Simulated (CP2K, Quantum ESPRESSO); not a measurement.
A Quantum ESPRESSO input for a self-consistent single point of BaC2 (P1, 3 atoms in the cell) (DFT, LDA (PZ), plane waves, GBRV 1.5 ultrasoft (LDA) pseudopotentials):

```fortran
&CONTROL
    calculation = 'scf'
    prefix = 'pwscf'
    outdir = './out'
    pseudo_dir = './'
    tprnfor = .true.
    tstress = .true.
/
&SYSTEM
    ibrav = 0
    nat = 3
    ntyp = 2
    ecutwfc = 40
    ecutrho = 200
    occupations = 'fixed'
    nbnd = 11
/
&ELECTRONS
    conv_thr = 1.0e-11
    mixing_beta = 0.3
/
ATOMIC_SPECIES
Ba   137.3270  ba_lda_v1.uspp.F.UPF
C     12.0110  c_lda_v1.2.uspp.F.UPF
CELL_PARAMETERS {angstrom}
  -2.2035200000     2.2035200000     3.6344950000
   2.2035200000    -2.2035200000     3.6344950000
   2.2035200000     2.2035200000    -3.6344950000
ATOMIC_POSITIONS {angstrom}
Ba    0.0014983936   -0.0484245555    0.0414187050
C    -0.0505553594   -0.0317505197    4.2344229172
C     0.0490547622    0.0801772787    2.9931520123
K_POINTS {automatic}
6 6 7  0 0 0
```

Q: Give the CP2K input for the same structure, mesh, smearing and functional.

A: One input that does it (others would too):

```
&GLOBAL
  PROJECT scf
  RUN_TYPE ENERGY_FORCE
  PRINT_LEVEL MEDIUM
&END GLOBAL
&FORCE_EVAL
  METHOD Quickstep
  STRESS_TENSOR ANALYTICAL
  &DFT
    BASIS_SET_FILE_NAME BASIS_MOLOPT
    POTENTIAL_FILE_NAME GTH_POTENTIALS
    &QS
      METHOD GPW
      EPS_DEFAULT 1E-10
    &END QS
    &MGRID
      CUTOFF 500
      REL_CUTOFF 50
      NGRIDS 5
    &END MGRID
    &SCF
      SCF_GUESS ATOMIC
      EPS_SCF 1E-7
      MAX_SCF 100
      ADDED_MOS 4
      &DIAGONALIZATION
        ALGORITHM STANDARD
      &END DIAGONALIZATION
      &MIXING
        METHOD BROYDEN_MIXING
        ALPHA 0.4
        NBUFFER 12
      &END MIXING
    &END SCF
    &KPOINTS
      SCHEME MONKHORST-PACK 6 6 7
      GAMMA_CENTERED T
    &END KPOINTS
    &XC
      &XC_FUNCTIONAL PADE
      &END XC_FUNCTIONAL
    &END XC
    &PRINT
      &MO
        EIGENVALUES T
        OCCUPATION_NUMBERS T
        NDIGITS 8
        FILENAME mo
        &EACH
          QS_SCF 0
        &END EACH
        ADD_LAST NUMERIC
      &END MO
      &MULLIKEN ON
      &END MULLIKEN
    &END PRINT
  &END DFT
  &SUBSYS
    &CELL
      ABC 4.78754200 4.78754180 4.78754188
      ALPHA_BETA_GAMMA 125.19206334 125.19206457 81.22015193
      PERIODIC XYZ
    &END CELL
    &COORD
      Ba       0.00846569     0.05375864    -0.03318181
      C        3.22324657     2.74612421    -0.05819905
      C        2.28659653     1.93155915     0.09138086
    &END COORD
    &KIND Ba
      BASIS_SET DZVP-MOLOPT-SR-GTH
      POTENTIAL GTH-PADE-q10
    &END KIND
    &KIND C
      BASIS_SET DZVP-MOLOPT-SR-GTH
      POTENTIAL GTH-PADE-q4
    &END KIND
  &END SUBSYS
  &PRINT
    &FORCES ON
    &END FORCES
    &STRESS_TENSOR ON
    &END STRESS_TENSOR
  &END PRINT
&END FORCE_EVAL
```

Basis, cutoffs, solver keys and any potentials are the target program's own. This input uses DFT LDA (Pade form), GPW, DZVP-MOLOPT-SR-GTH basis, GTH-PADE potentials (GTH_POTENTIALS). LDA parametrisations can differ slightly between programs.

The starting cell comes from a database of computed structures (which also holds hypothetical and non-ambient phases and stackings), without a prior relaxation at this level. Its atoms were displaced at random from the sites of space group no. 139.
